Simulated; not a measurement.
The pair A = PH3 (SMILES P) (first 4 atoms), B = CHN (SMILES C#N); geometry from B3LYP-D3(BJ)/def2-TZVP.
(charge 0, multiplicity 1):
```xyz
7

P     -0.6471    -0.6245     0.2414
H      0.1374     0.5475     0.1094
H      0.4768    -1.4811     0.3387
H     -0.7952    -0.8073    -1.1568
C     -0.3521    -0.1909     3.6327
N      0.7722     0.0090     3.7343
H     -1.3969    -0.3778     3.5277
```

Cores are frozen in the correlated methods. MP2 and its Hartree–Fock in aug-cc-pV(Q+d)Z are density fitted.

Run with Gaussian orbitals. Each number belongs to the level named beside it.

The counterpoise-corrected interaction energy is E(AB) − E(A in the pair's basis) − E(B in the pair's basis). Total energies (hartree):

| level | AB | A in the pair's basis | B in the pair's basis |
|---|---|---|---|
| HF/aug-cc-pV(T+d)Z | -435.4009259 | -342.4906238 | -92.9099769 |
| MP2/aug-cc-pV(T+d)Z | -435.9257152 | -342.6639993 | -93.2590316 |
| HF/aug-cc-pV(Q+d)Z | -435.4096799 | -342.4939676 | -92.9153934 |
| MP2/aug-cc-pV(Q+d)Z | -435.9644218 | -342.6775281 | -93.2840677 |
| CCSD(T)/aug-cc-pV(T+d)Z | -435.9825048 | -342.6992609 | -93.2808935 |

Work out the counterpoise-corrected interaction energy at the basis-set limit: extrapolate the MP2 correlation part as X⁻³, take Hartree–Fock from the larger set, and add the CCSD(T) − MP2 difference of aug-cc-pV(T+d)Z.


1. Differences (1 hartree = 627.509 kcal/mol): HF/aug-cc-pV(T+d)Z -0.204; MP2/aug-cc-pV(T+d)Z -1.684; HF/aug-cc-pV(Q+d)Z -0.200; MP2/aug-cc-pV(Q+d)Z -1.773; CCSD(T)/aug-cc-pV(T+d)Z -1.475.
2. Correlation parts, MP2 less HF: -1.480 in aug-cc-pV(T+d)Z (X = 3), -1.573 in aug-cc-pV(Q+d)Z (X = 4).
3. Limit (4³·(-1.573) − 3³·(-1.480))/(4³ − 3³) = -1.641; with HF/aug-cc-pV(Q+d)Z it gives -1.841.
4. CCSD(T) less MP2 in aug-cc-pV(T+d)Z: 0.210.
Result: -1.63 kcal/mol, against -1.68 at MP2/aug-cc-pV(T+d)Z. It is an estimate of this method's limit, not of the exact value.
